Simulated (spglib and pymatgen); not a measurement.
## KLaF4 in Pnma

```cif
data_F16K4La4
_chemical_formula_sum 'K4 La4 F16'
_space_group_name_H-M_alt 'Pnma'
_space_group_IT_number 62
_space_group_name_Hall '-P 2ac 2n'
_cell_length_a 6.29562
_cell_length_b 3.83545
_cell_length_c 15.58814
_cell_angle_alpha 90.000
_cell_angle_beta 90.000
_cell_angle_gamma 90.000
loop_
_atom_site_label
_atom_site_type_symbol
_atom_site_symmetry_multiplicity
_atom_site_Wyckoff_symbol
_atom_site_fract_x
_atom_site_fract_y
_atom_site_fract_z
_atom_site_occupancy
K1 K 4 c 0.22251 0.25000 0.20231 1
La1 La 4 c 0.24851 0.75000 0.43731 1
F1 F 4 c 0.10196 0.25000 0.36340 1
F2 F 4 c 0.13855 0.25000 0.53710 1
F3 F 4 c 0.00542 0.25000 0.06006 1
F4 F 4 c 0.08580 0.25000 0.80293 1
```

**Question.** Decompose the zone-centre vibrations into irreducible representations and say which are IR or Raman active.

**Answer.** Point group mmm, 24 atoms in the primitive cell, 72 modes. Γ = 12Ag + 6B1g + 12B2g + 6B3g + 6Au + 12B1u + 6B2u + 12B3u. Acoustic: B1u + B2u + B3u. IR active: 11B1u + 5B2u + 11B3u. Raman active: 12Ag + 6B1g + 12B2g + 6B3g. Silent: 6Au. (Labels as in phonopy's character tables, standard setting.)

Coordinates from mp-1211260 of the Materials Project (computed, not measured). By spglib and pymatgen, symprec 0.01 Å.
